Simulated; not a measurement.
CF3I, charge +1, doublet, at a GFN2-xTB geometry (a state made from the parent by changing its charge; the spin is typed, not shown lowest) (all electrons, no relativity); the program with CAM-B3LYP/STO-3G.

The input:
Input for the program:
```yaml
crystal:
  periodic: [false, false, false]
  atoms:
    - {symbol: F, position_ang: [-1.79775199, 1.18889649, -0.24030352]}
    - {symbol: C, position_ang: [-1.51379715, -0.03285996, -0.03914968]}
    - {symbol: F, position_ang: [-1.79645323, -0.48453101, 1.11405492]}
    - {symbol: F, position_ang: [-1.73419829, -0.82002900, -1.01155405]}
    - {symbol: I, position_ang: [1.07619650, 0.02336097, 0.02783249]}
basis:
  gaussian:
    orbitals: STO-3G
hamiltonian:
  xc: cam_b3lyp
total_charge: 1
magnetization: {spin_polarized: true, initial_magnetization: 1}
```

Problem. Predict the main parts of the log of this run.

Solution. 
```
Functional definition: CAM-B3LYP
582 factors; integrals over basis functions are off by at most 2.7e-5 eV
143 factors; integrals over basis functions are off by at most 3.9e-7 eV
mean field evaluation 1: about -195521.7337 eV, gradient 2.6e1 eV
mean field evaluation 2: about -195523.1003 eV, gradient 2.4e1 eV
mean field evaluation 4: about -195525.9626 eV, gradient 1.3e-1 eV
mean field evaluation 8: about -195525.9623 eV, gradient 2.1e-2 eV
mean field evaluation 16: about -195525.9623 eV, gradient 1.5e-5 eV
mean field evaluation 32: about -195525.9623 eV, gradient 4.5e-5 eV
mean field -195525.96231001 eV, -7185.4465826354 hartree, gradient 4.6e-6 eV, S^2 0.752854; 6 other end points of the search recorded, 0 dependent functions left out
reference -195525.96237056 eV, -7185.4465848608 hartree; 43, 42 occupied and 4, 5 virtual orbitals, 582 factors
Total energy: -195525.96237056 eV, -7185.4465848608 hartree
```
